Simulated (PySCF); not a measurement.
Gas-phase reaction: SnF₃ + 2 Cl = SnCl₂ + 3 F

Method: PySCF energies plus ideal-gas RRHO corrections (1 bar). † marks an energy on the PBE0/def2-TZVP geometry and frequencies; other levels use their own. MP2 freezes the core. Open shells (unrestricted): SnF₃ (multiplicity 2), Cl (multiplicity 2), F (multiplicity 2); the rest are closed-shell singlets. Spin-orbit splitting is ignored; it lowers the true energy and changes the entropy of Cl, F. Sn: scalar-relativistic def2 core potential, no spin-orbit coupling. SnF₃: computed as isolated molecules; such fragments, hydroxides, amides, oligomers or adducts are transient or little studied in the gas. MP2 isn't extrapolated to the basis-set limit.

PBE/def2-SVP gives ΔH°(298 K) = 497 kJ.

Task: What do MP2/def2-SVP†, ωB97M-V/def2-TZVP†, PBE0/def2-SVP† give?

Result: MP2/def2-SVP†: 508 kJ; ωB97M-V/def2-TZVP†: 470 kJ; PBE0/def2-SVP†: 416 kJ. For scale, ΔH°(298 K) is 497 kJ at this level, 470 kJ at ωB97M-V/def2-TZVP†, and runs from 254 to 625 kJ over the 17 levels computed († marks an energy on the PBE0/def2-TZVP geometry).
